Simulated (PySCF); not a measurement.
Gas-phase reaction: 4 SiCl₃F → 3 SiCl₂ + SiF₄ + 6 Cl

Energies from PySCF, thermal terms from the rigid-rotor harmonic-oscillator model, ideal gas at 1 bar. † marks an energy on the PBE0/def2-TZVP geometry and frequencies; other levels use their own. MP2 freezes the core. 6-31G* has spherical d functions here. Open shells (unrestricted): Cl (multiplicity 2); the rest are closed-shell singlets. Spin-orbit splitting is ignored; it lowers the true energy and changes the entropy of Cl. B3LYP is the form with VWN-RPA correlation. MP2 isn't extrapolated to the basis-set limit.

PBE0/def2-QZVP† gives ΔH°(298 K) = 2197 kJ.

### Question
What do BLYP/def2-TZVP†, MP2/def2-SVP†, B3LYP/6-31G* give?

### Answer
BLYP/def2-TZVP†: 1973 kJ; MP2/def2-SVP†: 2128 kJ; B3LYP/6-31G*: 1975 kJ. For scale, ΔH°(298 K) is 2197 kJ at this level, 2221 kJ at ωB97M-V/def2-TZVP†, and runs from 1613 to 2526 kJ over the 20 levels computed.
